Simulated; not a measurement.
# HfGeO3 (built on the sites of a database entry of TiPbO3): following an unstable mode

Aim: this structure of HfGeO3 (built on the sites of a database entry of TiPbO3) is to be tested for unstable modes, and one is followed downhill.

Main program and level: unnamed code; DFT PBEsol, scalar-relativistic, plane waves, PAW.

The structure was built from a prototype and need not be the compound's stable phase.

## 1. Starting point

Symmetry: Pm-3m, No. 221, cubic system. Conventional cell: a = 4.065 Å, b = 4.065 Å, c = 4.065 Å, α = 90.00°, β = 90.00°, γ = 90.00°. Nearest to Hf lie 6 O at 2.03 Å. Ge has 12 O at 2.87 Å nearest. O has 2 Hf at 2.03 Å nearest. Farther neighbours and most contacts between anions are not listed.

## 2. Phonons on a q mesh

The cell comes from relaxations at this level that are not shown. Stability and thermal properties need the whole zone. Linear response on a 2×2×2 q mesh gives force constants as far as a supercell of that size would, and the tensors from the zone-centre run are typed in so that the long-range dipole term is interpolated apart.

The input, input.yaml:

```yaml
crystal:
  lattice:
    - [4.0652779879, 0.0, 0.0]
    - [0.0, 4.0652779879, 0.0]
    - [0.0, 0.0, 4.0652779879]
  atoms:
    - { symbol: Hf, position: [0.5, 0.5, 0.5] }
    - { symbol: Ge, position: [0.0, 0.0, 0.0] }
    - { symbol: O, position: [0.0, 0.5, 0.5] }
    - { symbol: O, position: [0.5, 0.0, 0.5] }
    - { symbol: O, position: [0.5, 0.5, 0.0] }
kpoints:
  mp_grid: { grid: [6, 6, 6] }
hamiltonian:
  xc: pbesol
scf:
  occupations: { method: fixed }
output:
  eigenvalues: true
phonons:
  method: dfpt
  qmesh: [2, 2, 2]
  temperatures: { t_max: 1000, t_step: 50 }
  qpath:
    path:
      - [[0.0, 0.0, 0.0], [0.0, 0.5, 0.0], [0.5, 0.5, 0.0], [0.0, 0.0, 0.0], [0.5, 0.5, 0.5], [0.0, 0.5, 0.0]]
      - [[0.5, 0.5, 0.5], [0.5, 0.5, 0.0]]
    npoints: 10
  non_analytic_term:
    high_frequency_dielectric_tensor: [[8.3579, 0.0, 0.0], [0.0, 8.3579, 0.0], [0.0, 0.0, 8.3579]]
    born_effective_charges:
      - { species: Hf, tensor: [[5.5765, 0.0, 0.0], [0.0, 5.5765, 0.0], [0.0, 0.0, 5.5765]] }
      - { species: Ge, tensor: [[4.5159, 0.0, 0.0], [0.0, 4.5159, 0.0], [0.0, 0.0, 4.5159]] }
      - { species: O, tensor: [[-4.7441, 0.0, 0.0], [0.0, -2.6742, 0.0], [0.0, 0.0, -2.6742]] }
      - { species: O, tensor: [[-2.6742, 0.0, 0.0], [0.0, -4.7441, 0.0], [0.0, 0.0, -2.6742]] }
      - { species: O, tensor: [[-2.6742, 0.0, 0.0], [0.0, -2.6742, 0.0], [0.0, 0.0, -4.7441]] }
    source: "zone-centre run at this cell"
```

The run is started by

```sh
$ dft run input.yaml --threads 4 --pin off --max-ram 7168MiB --backend cpu --events-out ev --progress --plain --runs-dir out
```

Numbers of over 12 decimals in the logs are rounded to 6 here.

Log:

```text
Engine: dft, aarch64-unknown-linux-gnu
Pseudopotentials: kind: paw
Pseudopotential: Hf, paw, valence charge 26, recommended cutoff 420 eV (normal), Hf.paw
Pseudopotential: Ge, paw, valence charge 14, recommended cutoff 420 eV (normal), Ge.paw
Pseudopotential: O, paw, valence charge 6, recommended cutoff 420 eV (normal), O.paw
Functional definition: PBEsol
  exchange = pbesol_x
  correlation = pbesol_c
Crystal: 5 atoms, lattice volume = 67.185 Å³
Basis set: ecut = 420 eV, 1357 PW (Γ), exchange–correlation on 60×60×60 points (8 copies of the dense FFT grid, shifted against one another)
Bands: 35, of which v1, the nominal top of the filled ones, is band 29 counted from 1 (28 counted from 0)
Symmetry: 48 space group operations
k-points: 20 of 216
Non-local potential: Hf, projectors of the file, l = 0: 3, l = 1: 2, l = 2: 2, l = 3: 3
Non-local potential: Ge, projectors of the file, l = 0: 2, l = 1: 2, l = 2: 3, l = 3: 1
Non-local potential: O, projectors of the file, l = 0: 2, l = 1: 2, l = 2: 1
PAW form: soft (Blöchl's): semilocal exchange-correlation on the pseudo side does not see the compensation charge
PAW frozen core: Hf, regenerated for the run's functional, and the local potential with it (the file was generated under x = pbe(κ = 0.804, μ = 0.219515), c = pbe(β = 0.066725))
PAW frozen core: Ge, regenerated for the run's functional, and the local potential with it (the file was generated under x = pbe(κ = 0.804, μ = 0.219515), c = pbe(β = 0.066725))
PAW frozen core: O, regenerated for the run's functional, and the local potential with it (the file was generated under x = pbe(κ = 0.804, μ = 0.219515), c = pbe(β = 0.066725))
PAW one-centre angular grid: Hf, 590 points (default); XC on 64 Gauss nodes
PAW one-centre angular grid: Ge, 590 points (default); XC on 64 Gauss nodes
PAW one-centre angular grid: O, 110 points (default); XC on 64 Gauss nodes
Initial density: superposition of atomic densities (neutral atoms: chi_scale 0, normalization atom), corrected by the library's trained network
Initial wavefunctions: pseudopotential atomic-orbital guess
Functional: x = pbesol(κ = 0.804, μ = 0.123457), c = pbesol(β = 0.046)
SCF iter   1: F=—  HF=-21537.120588 eV  |F-HF|=—  |Δ(HF+E_count)|=         —  Δρ=1.34e-2  dr2=1.13e-1  ethr=1.77e-3  ⟨swp⟩=4.0  Hψ=2144  notcnv=0  defer=55
preconditioner: auto → Resta (q_TF=auto, 2.662 Å⁻¹)  ε∞=4.8  [insulator: Δε(μ)=1.440 eV  Ē_g=17.462 eV  n_scr=18 (ndim 8)  ℏωp=33.9 eV  f_vac=0.008  ε∞_Penn≈4.8]
SCF iter   2: F=—  HF=-21537.092047 eV  |F-HF|=—  |Δ(HF+E_count)|=   2.85e-2  Δρ=3.60e-3  dr2=1.91e-2  ethr=1.95e-4  ⟨swp⟩=2.0  Hψ=1102  notcnv=0  defer=70
SCF iter   3: F=—  HF=-21537.087493 eV  |F-HF|=—  |Δ(HF+E_count)|=   4.55e-3  Δρ=2.12e-3  dr2=6.07e-3  ethr=3.30e-5  ⟨swp⟩=2.3  Hψ=866  notcnv=0  defer=72
SCF iter   4: F=—  HF=-21537.085410 eV  |F-HF|=—  |Δ(HF+E_count)|=   2.08e-3  Δρ=5.32e-4  dr2=1.38e-4  ethr=1.05e-5  ⟨swp⟩=2.8  Hψ=1163  notcnv=0  defer=71
SCF iter   5: F=—  HF=-21537.085297 eV  |F-HF|=—  |Δ(HF+E_count)|=   1.12e-4  Δρ=1.98e-4  dr2=1.42e-5  ethr=2.38e-7  ⟨swp⟩=2.0  Hψ=1202  notcnv=0  defer=62
SCF iter   6: F=—  HF=-21537.085311 eV  |F-HF|=—  |Δ(HF+E_count)|=   1.38e-5  Δρ=9.08e-5  dr2=3.87e-6  ethr=2.45e-8  ⟨swp⟩=2.0  Hψ=1224  notcnv=0  defer=28
SCF iter   7: F=—  HF=-21537.085307 eV  |F-HF|=—  |Δ(HF+E_count)|=   4.41e-6  Δρ=2.60e-5  dr2=3.05e-7  ethr=6.67e-9  ⟨swp⟩=2.0  Hψ=1199  notcnv=0  defer=28
SCF iter   8: F=—  HF=-21537.085307 eV  |F-HF|=—  |Δ(HF+E_count)|=   1.95e-7  Δρ=8.00e-6  dr2=3.13e-8  ethr=5.26e-10  ⟨swp⟩=2.0  Hψ=1191  notcnv=0  defer=28
SCF iter   9: F=—  HF=-21537.085307 eV  |F-HF|=—  |Δ(HF+E_count)|=   2.56e-8  Δρ=1.64e-6  dr2=1.47e-9  ethr=5.40e-11  ⟨swp⟩=2.0  Hψ=1183  notcnv=0  defer=28
SCF iter  10: F=—  HF=-21537.085307 eV  |F-HF|=—  |Δ(HF+E_count)|=   2.04e-9  Δρ=4.71e-7  dr2=1.49e-10  ethr=2.53e-12  ⟨swp⟩=2.0  Hψ=1185  notcnv=0  defer=28
SCF iter  11: F=—  HF=-21537.085307 eV  |F-HF|=—  |Δ(HF+E_count)|=  6.55e-11  Δρ=2.53e-7  dr2=3.19e-11  ethr=1.00e-12  ⟨swp⟩=2.5  Hψ=1166  notcnv=0  defer=28
SCF iter  12: F=-21537.085307 eV  HF=-21537.085307 eV  |F-HF|=3.64e-12  |Δ(HF+E_count)|=  3.64e-12  Δρ=1.13e-7  dr2=7.42e-12  ethr=1.00e-12  ⟨swp⟩=10.2  Hψ=3507  notcnv=0
SCF 1 converged in 12 iterations: F = -21537.085307 eV  dr2 = 7.42e-12
  greatest PAW one-centre occupation: 0.999 electrons in one spin orbital (limit 2), on the Hf atom at site 0 (counted from 0), in its partial waves of l = 0
NSCF: frozen V_eff on 20 k-points
NSCF: frozen V_eff on 64 k-points
DFPT response loops at q = (0, 0, 0) (fractional): preconditioner auto → Resta (q_TF=auto, 2.662 Å⁻¹)  ε∞=6.4 (no band partly filled); β = 1.00, the filter's whole step (`scf.mixing.beta` (0.50) is not read by the response loops at its default; to damp them type it under 1.00, their step now; it binds the ground state too); Broyden in place of MSR1
NSCF: frozen V_eff on 128 k-points
DFPT response loops at q = (0, 0, -0.5) (fractional): mixed as the last ones told, above
NSCF: frozen V_eff on 128 k-points
DFPT response loops at q = (0, -0.5, -0.5) (fractional): mixed as the last ones told, above
NSCF: frozen V_eff on 128 k-points
DFPT response loops at q = (-0.5, -0.5, -0.5) (fractional): mixed as the last ones told, above
SCF converged after 12 iterations
Free energy (F): -21537.085307 eV
Harris-Foulkes:  -21537.085307 eV  (|F-HF|=3.64e-12)
Internal energy: -21537.085307 eV  (E = F + TS)
E sigma→0 (E₀):  -21537.085307 eV
Fermi energy:    9.991545 eV
--- Per-component energies (eV) ---
  E_band       = -235.681358
  E_kinetic    = 1051.481883
  E_local      = -9439.925973  (includes V_loc(G=0)·N_el)
  E_nonlocal   = -678.545209
  E_hartree    = 4213.320150
  E_xc         = -589.093276
  E_vxc        = -608.001072  (∫ρ·V_xc dr)
  E_paw        = -9236.309584  (= ΣΔE_a)
  E_vpaw       = 1012.660924  (= ΣTr[D̂ρ^β])
  E_aug_tail   = 0.007872  (compensation charges beyond the density's cutoff)
  E_ewald      = -6860.296062
  E_core_change = 2.274892  (= ΣΔE_core)
  E_smearing   = -0.000000  (= −TS)
  E_closure    = 0.000000  (closes the sum)
  Σ components = -21537.085307   (vs F -21537.085307, Δ=0.00e0)
--- Band table (eV; the first three rows and the last of 20) ---
  k-point 0: bands = [... 25 lower, 9.0336, 9.6767, 9.6767, 9.6767, 14.3249, 14.3249, 14.3249, 14.6373, ... 2 higher]
  k-point 1: bands = [... 25 lower, 8.9211, 8.9827, 9.6272, 9.6272, 13.7781, 14.3077, 14.3077, 14.3747, ... 2 higher]
  k-point 2: bands = [... 25 lower, 8.7085, 9.0509, 9.6176, 9.6176, 12.3232, 13.9620, 13.9620, 14.4788, ... 2 higher]
  k-point 19: bands = [... 25 lower, 5.9140, 9.9915, 9.9915, 9.9915, 14.2939, 14.2939, 14.2939, 18.5466, ... 2 higher]
--- Phonons (Γ-DFPT): 4 representative perturbations + reference (Σ response iterations 14) ---
  ASR residual: 8.190e-5 → 0.000e0 eV/Å²; symmetrization residual: 4.897e-6 eV/Å²
  ASR residual per site (eV/Å²): 7.33e-7 1.81e-5 8.19e-5 8.19e-5 8.19e-5
  Γ frequencies (cm⁻¹): -235.41 -235.41 -235.41 -156.25 -156.25 -156.25 0.00 0.00 0.00 135.22 135.22 135.22 634.88 634.88 634.88
--- Phonons (arbitrary-q DFPT): 4 irreducible q on the 2×2×2 mesh ---
  q = [0.0000, 0.0000, 0.0000] (star 1, of the zone-centre solve; hermiticity 4.50e-7, symmetrization 3.29e-12): -235.41 -235.41 -235.41 -156.25 -156.25 -156.25 -0.00 -0.00 -0.00 135.22 135.22 135.22 634.88 634.88 634.88
  q = [0.0000, 0.0000, -0.5000] (star 3, 9 solved perturbations in 504 linear systems a pass and spin channel, the states on 64 of 216 k-point pairs; hermiticity 3.24e-7, symmetrization 1.38e-12): -167.67 -167.67 -139.79 -139.79 -123.68 84.78 84.78 122.36 164.63 174.74 174.74 306.74 632.35 632.35 822.26
  q = [0.0000, -0.5000, -0.5000] (star 3, 9 solved perturbations in 504 linear systems a pass and spin channel, the states on 64 of 216 k-point pairs; hermiticity 8.97e-8, symmetrization 2.85e-13): -268.75 -209.87 -209.87 -100.45 77.50 136.33 136.33 147.60 147.60 255.93 255.93 328.74 630.05 704.53 869.91
  q = [-0.5000, -0.5000, -0.5000] (star 1, 4 solved perturbations in 184 linear systems a pass and spin channel, the states on 64 of 216 k-point pairs; hermiticity 2.30e-7, symmetrization 2.24e-12): -265.55 -265.55 -265.55 -170.47 -170.47 -170.47 215.42 215.42 215.42 300.83 300.83 300.83 696.71 696.71 900.21
  sum rule: each row above includes the acoustic sum rule's correction from the zone centre's row sums; it moved no ω² by more than (1.18 cm⁻¹)²
  mesh force constants: q→R imaginary residual 8.76e-18; ASR residual 8.190e-5 → 0.000e0 eV/Å²; symmetrization residual 5.329e-14 eV/Å²
  interpolated dispersion: 63 rows × 15 modes
  density of states and harmonic sums: on the 16×16×16 q-mesh, interpolated from the force constants of a 2×2×2 supercell (with the dipole–dipole term of supplied tensors)
  largest difference from the sums on the solved wave vectors: F 5.54e-3 eV, S 1.38e-5 and C_V 1.15e-5 eV/K
  zero-point energy: 0.209887 eV/cell   skipped modes (ω ≤ 0): 875, of them read as no rigid motion or as one in doubt: 872 (5.294e0 modes/cell left out, lowest -268.75 cm⁻¹)   left out of the sums: 3.53e-1 of the cell's modes: C_V's classical limit lies that fraction below 3 k_B per atom; for a crystal, a wire or a layer, F and S can be off by more, and a phonons.interpolated_qmesh denser along its periods is the remedy for the sampling
```

The job ended after 2 min (4 threads of Arm Neoverse V1, shared host; peak memory 0.79 GiB; 7.8 min of CPU time).

Numbers from this step:

| Quantity | Value |
| --- | --- |
| gap on the k-mesh | 1.454 eV |
| volume per atom | 13.44 Å³ |
| sum-rule residual before enforcement | 8.19e-5 eV/Å² |
| lowest frequency on the path | -268.7 cm⁻¹ |
| point group | m-3m |
| highest frequency on the path or at a solved wavevector | 900.2 cm⁻¹ |
| highest optical mode at the zone centre (no LO-TO term) | 634.9 cm⁻¹ |
| lowest optical zone-centre mode | -235.4 cm⁻¹ |
| lowest mode on the q mesh (acoustic modes at Γ apart) | -268.8 cm⁻¹ |

Frequencies (cm⁻¹) solved at each irreducible wavevector; negative means imaginary. Frequencies by wavevector, by row:

```csv
q in reciprocal lattice units,star,mode 1,mode 2,mode 3,mode 4,mode 13,mode 14,mode 15
0 0 0,1,-235.4,-235.4,-235.4,-156.2,634.9,634.9,634.9
0 0 -0.5,3,-167.7,-167.7,-139.8,-139.8,632.4,632.4,822.3
0 -0.5 -0.5,3,-268.8,-209.9,-209.9,-100.5,630,704.5,869.9
-0.5 -0.5 -0.5,1,-265.6,-265.6,-265.6,-170.5,696.7,696.7,900.2
```

Interpolated from a 2×2×2 q mesh, rough between the solved points, with the LO-TO term (at Γ the limit along the path; where Γ stands inside the path, tables give the limit on arrival). The phonon branches at the labelled points (cm⁻¹):

```csv
point,branch 1,branch 2,branch 3,branch 4,branch 12,branch 13,branch 14,branch 15
Γ,-235,-235,-156,-156,280,635,635,726
halfway,-210,-210,-141,-127,293,634,634,774
X,-168,-168,-140,-140,307,632,632,822
halfway,-230,-184,-181,-142,322,631,678,838
M,-269,-210,-210,-100,329,630,704,870
halfway,-230,-182,-182,-143,312,633,668,796
Γ,-235,-235,-156,-156,280,635,635,726
halfway,-216,-216,-201,-133,316,668,668,815
R,-266,-266,-266,-170,301,697,697,900
halfway,-227,-226,-191,-159,320,667,682,853
X,-168,-168,-140,-140,307,632,632,822
jump to R,-266,-266,-266,-170,301,697,697,900
halfway,-267,-227,-227,-150,315,671,701,880
M,-269,-210,-210,-100,329,630,704,870
```

Symmetry leaves 4 wavevectors to solve. The lowest mode among them, the acoustic zeros apart, lies at q = (0, -0.5, -0.5) and is imaginary, 268.8i cm⁻¹, so the energy falls along it.

## 3. The mode frozen in, largest atomic shift 0 Å

The mode followed lies at q = (0, -0.5, -0.5) with frequency 268.7i cm⁻¹, the softest among the wavevectors solved. At small amplitude the distorted cell has space group no. 127 by a symmetry search on the positions. The undistorted cell that holds it gives the zero of energy on the same k mesh.

System of this step: HfGeO3 (built on the sites of a database entry of TiPbO3). Symmetry: Pm-3m, No. 221, cubic system. Conventional cell: a = 4.065 Å, b = 4.065 Å, c = 4.065 Å, α = 90.00°, β = 90.00°, γ = 90.00°. Nearest to Hf lie 6 O at 2.03 Å. Ge has 12 O at 2.87 Å nearest. Nearest to O lie 2 Hf at 2.03 Å. Nearest to O lie 2 Hf at 2.03 Å. Farther neighbours and most contacts between anions are not listed.

The input, input.yaml:

```yaml
crystal:
  lattice:
    - [-4.0652779879, 0.0, 0.0]
    - [0.0, -4.0652779879, -4.0652779879]
    - [0.0, -4.0652779879, 4.0652779879]
  atoms:
    - { symbol: Hf, position: [0.5, 0.0, 0.5] }
    - { symbol: Hf, position: [0.5, 0.5, 0.0] }
    - { symbol: Ge, position: [0.0, 0.5, 0.5] }
    - { symbol: Ge, position: [0.0, 1.0, 1.0] }
    - { symbol: O, position: [1.0, 0.0, 0.5] }
    - { symbol: O, position: [1.0, 0.5, 0.0] }
    - { symbol: O, position: [0.5, 0.75, 0.25] }
    - { symbol: O, position: [0.5, 0.25, 0.75] }
    - { symbol: O, position: [0.5, 0.75, 0.75] }
    - { symbol: O, position: [0.5, 0.25, 0.25] }
kpoints:
  mp_grid: { grid: [6, 4, 4] }
hamiltonian:
  xc: pbesol
scf:
  occupations: { method: gaussian, width: 0.02 }
output:
  forces: true
  stress: true
  eigenvalues: true
```

Log:

```text
[...]
Crystal: 10 atoms, lattice volume = 134.370 Å³
Basis set: ecut = 420 eV, 2665 PW (Γ), exchange–correlation on 60×80×80 points (8 copies of the dense FFT grid, shifted against one another)
Bands: 70, of which v1, the nominal top of the filled ones, is band 58 counted from 1 (57 counted from 0)
Symmetry: 32 space group operations
[...]
k-points: 24 of 96
[...]
k-point 0: bands = [... 54 lower, 9.6770, 9.6770, 9.6783, 9.9705, 12.6816, 13.4463, 13.4463, 14.3252, ... 5 higher]
  k-point 1: bands = [... 54 lower, 9.2443, 9.2897, 9.5849, 9.7501, 12.9545, 12.9961, 13.5634, 13.7427, ... 5 higher]
  k-point 2: bands = [... 54 lower, 9.3389, 9.3389, 9.3996, 9.3996, 12.6843, 12.6843, 13.6739, 13.6739, ... 5 higher]
  k-point 23: bands = [... 54 lower, 9.1793, 9.1793, 9.9713, 9.9713, 12.6818, 12.6818, 13.4455, 13.4455, ... 5 higher]
[key lines of the parts left out:]
SCF converged after 9 iterations
Free energy (F): -43074.168191 eV
Fermi energy:    10.718577 eV
P = ⅓ Tr σ = -0.0012 GPa (-0.012 kbar)
```

Elapsed: 4.8 s, on 4 threads; peak memory 0.62 GiB; 18 s of CPU time.

Numbers from this step:

* pressure: -0.001228 GPa
* gap on the k-mesh: 1.452 eV
* energy from the undistorted cell: 0 meV/atom

At this level the gap is 1.45 eV on the k-mesh of the self-consistent run, which can miss the band edges.

## 4. The mode frozen in, largest atomic shift 0.6 Å

The atoms are moved along the unstable eigenvector, the largest shift by 0.6 Å, with the cell fixed.

input.yaml, the sections that differ from step 3:

```yaml
crystal:
  lattice:
    - [-4.0652779879, 0.0, 0.0]
    - [0.0, -4.0652779879, -4.0652779879]
    - [0.0, -4.0652779879, 4.0652779879]
  atoms:
    - { symbol: Hf, position: [0.5, 0.0, 0.5] }
    - { symbol: Hf, position: [0.5, 0.5, 0.0] }
    - { symbol: Ge, position: [0.0, 0.5, 0.5] }
    - { symbol: Ge, position: [0.0, 1.0, 1.0] }
    - { symbol: O, position: [1.0, 0.0, 0.5] }
    - { symbol: O, position: [1.0, 0.5, 0.0] }
    - { symbol: O, position: [0.5, 0.8237956914, 0.1762043086] }
    - { symbol: O, position: [0.5, 0.1762043086, 0.8237956914] }
    - { symbol: O, position: [0.5, 0.6762043086, 0.6762043086] }
    - { symbol: O, position: [0.5, 0.3237956914, 0.3237956914] }
# kpoints, hamiltonian, scf, output: as in step 3
```

Log:

```text
[...]
Crystal: 10 atoms, lattice volume = 134.370 Å³
Basis set: ecut = 420 eV, 2665 PW (Γ), exchange–correlation on 60×80×80 points (8 copies of the dense FFT grid, shifted against one another)
Bands: 70, of which v1, the nominal top of the filled ones, is band 58 counted from 1 (57 counted from 0)
Symmetry: 16 space group operations
[...]
k-points: 24 of 96
[...]
k-point 0: bands = [... 54 lower, 9.1538, 9.2766, 9.5905, 9.5905, 13.6544, 13.6544, 13.9453, 13.9453, ... 5 higher]
  k-point 1: bands = [... 54 lower, 9.0216, 9.2185, 9.4805, 9.6993, 13.1687, 13.5141, 14.0250, 14.0949, ... 5 higher]
  k-point 2: bands = [... 54 lower, 9.0944, 9.0944, 9.8029, 9.8029, 12.8645, 12.8645, 13.9572, 13.9572, ... 5 higher]
  k-point 23: bands = [... 54 lower, 8.8648, 8.8648, 10.1326, 10.1326, 12.2409, 12.2409, 15.0330, 15.0330, ... 5 higher]
[key lines of the parts left out:]
SCF converged after 9 iterations
Free energy (F): -43075.448392 eV
Fermi energy:    11.092135 eV
P = ⅓ Tr σ = -7.7704 GPa (-77.704 kbar)
```

The job ended after 4.5 s (4 threads; peak memory 0.62 GiB; 17 s of CPU time).

Numbers from this step:

- pressure: -7.770 GPa
- gap on the k-mesh: 1.365 eV
- energy from the undistorted cell: -128.0 meV/atom

The energy, extrapolated to zero smearing, is -128.02 meV/atom against the undistorted cell.

The run ends at a pressure of -7.77 GPa, with forces up to 0.016 eV/Å.

## 5. Energy along the mode, all amplitudes (two of the runs are shown above)

An imaginary frequency means negative curvature, so the energy should fall and then rise again as anharmonic terms take over.

Numbers from this step:

- depth at the lowest point sampled: 128.0 meV/atom
- largest atomic shift at that point: 0.6 Å

The energy from the parent by largest atomic shift:

```csv
largest atomic shift (Å),energy from the parent (meV/atom)
0.000,0
0.040,-1.36
0.080,-5.35
0.140,-15.8
0.220,-36.3
0.320,-67.6
0.450,-106
0.600,-128
```

Displacement at unit largest shift by atom:

```csv
atom,x (Å),y (Å),z (Å),size
Hf1,0.00,0.00,0.00,0.00
Hf2,0.00,0.00,0.00,0.00
Ge3,0.00,0.00,0.00,0.00
Ge4,0.00,0.00,0.00,0.00
O5,0.00,0.00,0.00,0.00
O6,0.00,0.00,0.00,0.00
O7,0.00,0.00,-1.00,1.00
O8,0.00,0.00,1.00,1.00
O9,0.00,1.00,0.00,1.00
O10,0.00,-1.00,0.00,1.00
```

The lowest of the steps tried is the last one, at 0.6 Å, 128 meV/atom below the parent; the bottom of the well need not coincide with a step.

(Continued in part 2 of 2.)

[Logs are printed without paths, hosts, clocks, repeated set-up lines and the standing remarks that a program may print on its own settings, such as how far it seeks lower states.]

[Hosts, paths, dates, database ids (printed as entryN), source tags and the programs' standing remarks are cut or masked in the printed files.]
